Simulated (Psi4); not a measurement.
Br₄Ge, charge -1, doublet, at a GFN2-xTB geometry (a state made from the parent by changing its charge; the spin is typed, not shown lowest) (a gas-phase anion, which may not be bound at this level), with bond 5-2 at 2.0 times its length; M06-2X/STO-3G (Psi4).

Input for Psi4:
```
memory 2 GB

molecule {
-1 2
Br    2.11959711   -1.33425393    1.19026369
Ge    0.24261362    0.09566994   -0.05706892
Br   -1.08687086   -1.65327792   -1.23726846
Br   -1.30450441    0.71028586    1.79978100
Br   -0.14269364    4.28388272   -3.34412894
}

set {
  basis sto-3g
  reference uks
  d_convergence 1e-8
}

energy('m06-2x')
print_variables()
```

What does Psi4 print? Leave out banner, timings and long lists.


```
   => Loading Basis Set <=

    Name: STO-3G
    Role: ORBITAL
    Keyword: BASIS

         ---------------------------------------------------------
                                   SCF
               by Justin Turney, Rob Parrish, Andy Simmonett
                          and Daniel G. A. Smith
                              UKS Reference
         ---------------------------------------------------------

  ==> Geometry <==

    Molecular point group: c1
    Full point group: C1

    Geometry (in Angstrom), charge = -1, multiplicity = 2:

       Center              X                  Y                   Z               Mass
    ------------   -----------------  -----------------  -----------------  -----------------
         BR           2.157521515603    -1.758881222177     1.523444735435    78.918337600000
         GE           0.280538025603    -0.328957352177     0.276112125435    73.921177761000
         BR          -1.048946454397    -2.077905212177    -0.904087414565    78.918337600000
         BR          -1.266580004397     0.285658567823     2.132962045435    78.918337600000
         BR          -0.104769234397     3.859255427823    -3.010947894565    78.918337600000

  Running in c1 symmetry.

  Rotational constants: A =      0.01475  B =      0.00543  C =      0.00538 [cm^-1]
  Rotational constants: A =    442.32234  B =    162.82887  C =    161.27170 [MHz]
  Nuclear repulsion = 1587.141851946169481

  Charge       = -1
  Multiplicity = 2
  Electrons    = 173
  Nalpha       = 87
  Nbeta        = 86

  ==> Algorithm <==

  SCF Algorithm Type is DF.
  DIIS enabled.
  MOM disabled.
  Fractional occupation disabled.
  Guess Type is SAD.
  Energy threshold   = 1.00e-06
  Density threshold  = 1.00e-08
  Integral threshold = 1.00e-12

  ==> Primary Basis <==

  Basis Set: STO-3G
    Blend: STO-3G
    Number of shells: 40
    Number of basis functions: 90
    Number of Cartesian functions: 95
    Spherical Harmonics?: true
    Max angular momentum: 2

  ==> DFT Potential <==

   => LibXC <=

    Version 7.1.2
    S. Lehtola, C. Steigemann, M. J. T. Oliveira, and M. A. L. Marques,  SoftwareX 7, 1–5 (2018) (10.1016/j.softx.2017.11.002)

   => Composite Functional: M06-2X <=

    Hybrid M06-2X Meta-GGA XC Functional  (10.1007/s00214-007-0310-x)
    Y. Zhao and D. G. Truhlar,  Theor. Chem. Acc., 120, 215, 2008

    Deriv               =              1
    GGA                 =           TRUE
    Meta                =           TRUE

    Exchange Hybrid     =           TRUE
    MP2 Hybrid          =          FALSE

   => Exchange Functionals <=

    1.0000   XC_HYB_MGGA_X_M06_2X

   => Exact (HF) Exchange <=

    0.5400               HF

   => Correlation Functionals <=

    1.0000   XC_MGGA_C_M06_2X

   => LibXC Density Thresholds  <==

    XC_MGGA_C_M06_2X:  1.00E-12
    XC_HYB_MGGA_X_M06_2X:  1.00E-15

   => Molecular Quadrature <=

    Radial Scheme          =       TREUTLER
    Pruning Scheme         =           NONE
    Nuclear Scheme         =       TREUTLER

    Blocking Scheme        =         OCTREE
    BS radius alpha        =              1
    Pruning alpha          =              1
    Radial Points          =             75
    Spherical Points       =            302
    Total Points           =          99064
    Total Blocks           =            836
    Max Points             =            256
    Max Functions          =             51
    Weights Tolerance      =       1.00E-15

   => Loading Basis Set <=

    Name: (STO-3G AUX)
    Role: JKFIT
    Keyword: DF_BASIS_SCF

  ==> Integral Setup <==

  SCF_SUBTYPE=INCORE selected. In-core MEM_DF algorithm will be used.
  Using in-core AOs.

  ==> MemDFJK: Density-Fitted J/K Matrices <==

    J tasked:                   Yes
    K tasked:                   Yes
    wK tasked:                   No
    Algorithm:                 Core
    Schwarz Cutoff:           1E-12
    Mask sparsity (%):      50.2963
    Fitting Condition:        1E-10

   => Auxiliary Basis Set <=

  Basis Set: (STO-3G AUX)
    Blend: DEF2-UNIVERSAL-JKFIT
    Number of shells: 300
    Number of basis functions: 1330
    Number of Cartesian functions: 1855
    Spherical Harmonics?: true
    Max angular momentum: 5

  Minimum eigenvalue in the overlap matrix is 4.2796003663E-01.
  Reciprocal condition number of the overlap matrix is 2.6084264132E-01.
    Using symmetric orthogonalization.

  ==> Pre-Iterations <==

  SCF Guess: Superposition of Atomic Densities via on-the-fly atomic UHF (no occupation information).

   -------------------------
    Irrep   Nso     Nmo
   -------------------------
     A         90      90
   -------------------------
    Total      90      90
   -------------------------

  ==> Iterations <==

                           Total Energy        Delta E     RMS |[F,P]|

   @DF-UKS iter SAD: -12230.19700983979055   -1.22302e+04   0.00000e+00
   @DF-UKS iter   1: -12236.94452175441074   -6.74751e+00   5.91076e-03 DIIS/ADIIS
   @DF-UKS iter   2: -12237.14372313601598   -1.99201e-01   2.10682e-03 DIIS/ADIIS
   @DF-UKS iter   3: -12237.19750303844012   -5.37799e-02   7.92172e-04 DIIS/ADIIS
   @DF-UKS iter   4: -12237.20654598034344   -9.04294e-03   1.11548e-04 DIIS/ADIIS
   @DF-UKS iter   5: -12237.20851126536036   -1.96529e-03   1.54267e-04 DIIS/ADIIS
   @DF-UKS iter   6: -12237.20908104263071   -5.69777e-04   3.51499e-05 DIIS
   @DF-UKS iter   7: -12237.20913174155066   -5.06989e-05   7.98556e-06 DIIS
   @DF-UKS iter   8: -12237.20913551827471   -3.77672e-06   3.40702e-06 DIIS
   @DF-UKS iter   9: -12237.20913693595685   -1.41768e-06   3.07924e-06 DIIS
   @DF-UKS iter  10: -12237.20913834532257   -1.40937e-06   3.00372e-06 DIIS
   @DF-UKS iter  11: -12237.20914015976996   -1.81445e-06   2.95434e-06 DIIS
   @DF-UKS iter  12: -12237.20914796529360   -7.80552e-06   2.79633e-06 DIIS
   @DF-UKS iter  13: -12237.20917085483416   -2.28895e-05   1.49136e-05 DIIS
   @DF-UKS iter  14: -12237.20917760058910   -6.74575e-06   1.02150e-05 DIIS
   @DF-UKS iter  15: -12237.20915211333340    2.54873e-05   2.61707e-05 DIIS
   @DF-UKS iter  16: -12237.20917373661905   -2.16233e-05   1.96761e-05 DIIS
   @DF-UKS iter  17: -12237.20919719902668   -2.34624e-05   8.19425e-06 DIIS
   @DF-UKS iter  18: -12237.20919852720726   -1.32818e-06   6.78120e-06 DIIS
   @DF-UKS iter  19: -12237.20920058379306   -2.05659e-06   4.04184e-06 DIIS
   @DF-UKS iter  20: -12237.20920164918607   -1.06539e-06   6.37379e-07 DIIS
   @DF-UKS iter  21: -12237.20920167354234   -2.43563e-08   8.81297e-08 DIIS
   @DF-UKS iter  22: -12237.20920167199438    1.54796e-09   1.76294e-07 DIIS
   @DF-UKS iter  23: -12237.20920167406075   -2.06637e-09   3.44106e-09 DIIS
  Energy and wave function converged.

  ==> Post-Iterations <==

   Electrons on quadrature grid:
      Nalpha   =   86.9999984322 ; deviation = -1.568e-06
      Nbeta    =   85.9999977784 ; deviation = -2.222e-06
      Ntotal   =  172.9999962106 ; deviation = -3.789e-06

   @Spin Contamination Metric:   3.502067077E-04
   @S^2 Expected:                7.500000000E-01
   @S^2 Observed:                7.503502067E-01
   @S   Expected:                5.000000000E-01
   @S   Observed:                5.000000000E-01

    Orbital Energies [Eh]
    ---------------------

    Alpha Occupied:

[...]
    Alpha Virtual:

[...]
    Beta Occupied:

[...]
    Beta Virtual:

[...]
      90A      0.326048

    Final Occupation by Irrep:
              A
    DOCC [    86 ]
    SOCC [     1 ]
    NA   [    87 ]
    NB   [    86 ]

  @DF-UKS Final Energy: -12237.20920167406075

   => Energetics <=

    Nuclear Repulsion Energy =           1587.1418519461694814
    One-Electron Energy =              -20338.8321230442197702
    Two-Electron Energy =                6724.4488223166781609
    DFT Exchange-Correlation Energy =    -209.9677528926874572
    Empirical Dispersion Energy =           0.0000000000000000
    VV10 Nonlocal Energy =                  0.0000000000000000
    Total Energy =                     -12237.2092016740607505

  UHF NO Occupations:
  HONO-2 :   85  A 1.9999477
  HONO-1 :   86  A 1.9998991
  HONO-0 :   87  A 1.0000000
  LUNO+0 :   88  A 0.0001009
  LUNO+1 :   89  A 0.0000523
  LUNO+2 :   90  A 0.0000219

Computation Completed

Properties will be evaluated at   0.000000,   0.000000,   0.000000 [a0]

Properties computed using the SCF density matrix

 Multipole Moments:

 ------------------------------------------------------------------------------------
     Multipole            Electronic (a.u.)      Nuclear  (a.u.)        Total (a.u.)
 ------------------------------------------------------------------------------------

 L = 1.  Multiply by 2.5417464519 to convert [e a0] to [Debye]
 Dipole X            :          0.2972626           -0.4155118           -0.1182493
 Dipole Y            :         -0.0726549            0.4872269            0.4145721
 Dipole Z            :          0.0778449           -0.4089565           -0.3311117
 Magnitude           :                                                    0.5435879

 ------------------------------------------------------------------------------------

  Variable Map:
  ----------------------------------------------------------------------------
[...]
  Array Variable Map:
  ----------------------------------------------------------------------------
[...]
[...]
```
